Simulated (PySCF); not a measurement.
Exercise with solution: entropy of an ideal gas

Zr(OH)4 (H4O4Zr), SMILES [OH][Zr]([OH])([OH])[OH], multiplicity 1.

The structure is a stationary point at r2SCAN-D4/def2-SVP. The spin state was assumed, not searched. The isomer is the one that the SMILES or the coordinates give; other isomers of the formula were not compared. The def2 effective core potentials stand for the cores of Zr; spin–orbit coupling is left out. Other conformers were not sampled.

r2SCAN-D4/def2-SVP (PySCF 2.14.0) gives the harmonic wavenumbers 160, 160, 160, 170, 170, 170, 174, 174, 248, 248, 280, 280, 280, 713, 715, 715, 715, 3996, 3996, 3996, 4002 cm⁻¹ and the rotational temperatures 0.1333, 0.1333, 0.1333 K. The molar mass is 159.25 g/mol, the symmetry number 12, the spin multiplicity 1.

Question: Work out the entropy at 298.15 K and 1 atm in the rigid-rotor, harmonic-oscillator model.

Answer: 
Translation (Sackur–Tetrode at 1 atm): S = R[1.5 ln M + 2.5 ln T − 1.16487] = 172.0 J/(mol K).
Rotation: q = (√π/σ) T^1.5/√(θA θB θC) = 15600, S = R[ln q + 3/2] = 92.8 J/(mol K).
Vibration: with u = 1.4388 ν/T, each mode gives R[u/(e^u − 1) − ln(1 − e^−u)]:
| ν (cm⁻¹) | modes | u | S (J/(mol K)) |
|---|---|---|---|
| 160 | 3 | 0.77 | 32.00 |
| 170 | 3 | 0.82 | 30.57 |
| 174 | 2 | 0.84 | 20.01 |
| 248 | 2 | 1.20 | 14.60 |
| 280 | 3 | 1.35 | 19.25 |
| 713 | 1 | 3.44 | 1.22 |
| 715 | 3 | 3.45 | 3.63 |
The stiffer modes add less than 0.005 each. Sum 121.3 J/(mol K).
Spin: R ln 1 = 0.0 J/(mol K).
Total 386.0 J/(mol K); the program's own thermochemistry gives 386.0. Translation makes up 45 % and vibration 31 %. Anharmonicity, hindered rotation and orbital degeneracy are left out.
